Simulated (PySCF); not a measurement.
Gas-phase reaction: GeH4 + N2 → GeH2 + N2H2

Method: PySCF energies plus ideal-gas RRHO corrections (1 bar). † marks an energy on the PBE0/def2-TZVP geometry and frequencies; other levels use their own. 6-31G* has spherical d functions here. All species are closed-shell singlets. B3LYP is the form with VWN-RPA correlation. Ge: all electrons, no relativistic terms. GeH2: computed as isolated molecules; such fragments, hydroxides, amides, oligomers or adducts are transient or little studied in the gas. The harmonic model lacks anharmonicity and excited electronic states, which grow with temperature; levels with a mode under 35 cm⁻¹ are left out.

ΔH° and ΔS° at 298 K: B3LYP/6-31G* 341 kJ, 30 J/K; B3LYP/def2-TZVP† 349 kJ, 30 J/K; HF/def2-TZVP† 401 kJ, 30 J/K.

Problem. With the heat capacities included, give log10 K (1 bar) at 500, 800, 1400, 1600, 2000 K from B3LYP/6-31G*, B3LYP/def2-TZVP†, HF/def2-TZVP†.

Solution. 
```json
[
 {"T (K)": "500", "B3LYP/6-31G*": "-34.1", "B3LYP/def2-TZVP†": "-35.0", "HF/def2-TZVP†": "-40.4"},
 {"T (K)": "800", "B3LYP/6-31G*": "-20.9", "B3LYP/def2-TZVP†": "-21.4", "HF/def2-TZVP†": "-24.8"},
 {"T (K)": "1400", "B3LYP/6-31G*": "-11.5", "B3LYP/def2-TZVP†": "-11.8", "HF/def2-TZVP†": "-13.7"},
 {"T (K)": "1600", "B3LYP/6-31G*": "-10.0", "B3LYP/def2-TZVP†": "-10.2", "HF/def2-TZVP†": "-11.9"},
 {"T (K)": "2000", "B3LYP/6-31G*": "-7.8", "B3LYP/def2-TZVP†": "-8.0", "HF/def2-TZVP†": "-9.4"}
]
```
